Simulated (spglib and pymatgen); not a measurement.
Simulated powder pattern, Cu Kα1, λ = 1.54056 Å (kinematic, ideal powder, no thermal factors, no anomalous dispersion; the 14 strongest lines at most, above 1 %, up to 2θ = 90°):

| 2θ (°) | I/Imax (%) |
|---|---|
| 12.07 | 20 |
| 20.84 | 74 |
| 22.56 | 72 |
| 23.79 | 24 |
| 24.28 | 22 |
| 24.51 | 32 |
| 24.98 | 17 |
| 31.65 | 100 |
| 32.76 | 69 |
| 35.43 | 37 |
| 38.60 | 67 |
| 43.41 | 27 |
| 48.69 | 18 |
| 63.85 | 16 |

### Question
Which structure gives this pattern?
A. CaGe(PO4)2, C2/c (No. 15), a = 15.9414 Å, b = 5.1713 Å, c = 7.8402 Å, α = γ = 90.00°, β = 116.85°
B. SrV2(P2O7)2, P-1 (No. 2), a = 4.8904 Å, b = 7.1924 Å, c = 8.0672 Å, α = 89.48°, β = 87.14°, γ = 73.99°
C. SrGe(PO4)2, C2/c (No. 15), a = 16.2259 Å, b = 5.0636 Å, c = 7.8899 Å, α = γ = 90.00°, β = 115.46°
D. SrTi(PO4)2, C2/c (No. 15), a = 16.6700 Å, b = 5.2372 Å, c = 8.2242 Å, α = γ = 90.00°, β = 116.46°

### Answer
C, SrGe(PO4)2, C2/c (No. 15), a = 16.2259 Å, b = 5.0636 Å, c = 7.8899 Å, α = γ = 90.00°, β = 115.46°

Other candidates: SrTi(PO4)2, DFT-relaxed, Materials Project mp-1191111; SrV2(P2O7)2, DFT-relaxed, Materials Project mp-505345; CaGe(PO4)2, DFT-relaxed, Materials Project mp-1191974.

Coordinates from mp-1020628 of the Materials Project (computed, not measured). Analysis: spglib and pymatgen, 0.01 Å.
